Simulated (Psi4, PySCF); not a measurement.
Here is a job for Psi4.
```
memory 2 GB

molecule {
0 1
C     0.51514840   -1.96389458   -0.63114858
C    -0.89984360   -1.82959129   -0.60289761
C    -1.40051607   -0.63668794   -0.22155622
Te    0.07551653    0.74466981    0.24224604
C     1.24591129   -0.88787232   -0.27439338
H     0.97480673   -2.89421104   -0.92779972
H    -1.53762454   -2.65574482   -0.87763785
H    -2.44786994   -0.40604627   -0.15809830
H     2.31962786   -0.85855104   -0.25328362
}

set {
  basis sto-3g
  scf_type pk
  puream true
  d_convergence 1e-8
  dft_radial_points 99
  dft_spherical_points 590
}

energy('wb97x-v')
print_variables()
```

**Question.** Write the same job for PySCF.

**Answer.** One answer among several that fit: 
```python
from pyscf import gto, scf, dft

mol = gto.M(
    atom='''
C     0.515148   -1.963895   -0.631149
C    -0.899844   -1.829591   -0.602898
C    -1.400516   -0.636688   -0.221556
Te    0.075517    0.744670    0.242246
C     1.245911   -0.887872   -0.274393
H     0.974807   -2.894211   -0.927800
H    -1.537625   -2.655745   -0.877638
H    -2.447870   -0.406046   -0.158098
H     2.319628   -0.858551   -0.253284
''',
    basis='sto-3g',
    charge=0,
    spin=0,
    verbose=4,
)

mf = dft.RKS(mol)
mf.xc = 'wb97x_v'
mf.grids.atom_grid = (99, 590)
mf.grids.prune = None
mf.kernel()
```

Both were run: Psi4 gave -6701.839243 Eh and PySCF -6701.839213 Eh, 0.030 mEh apart.
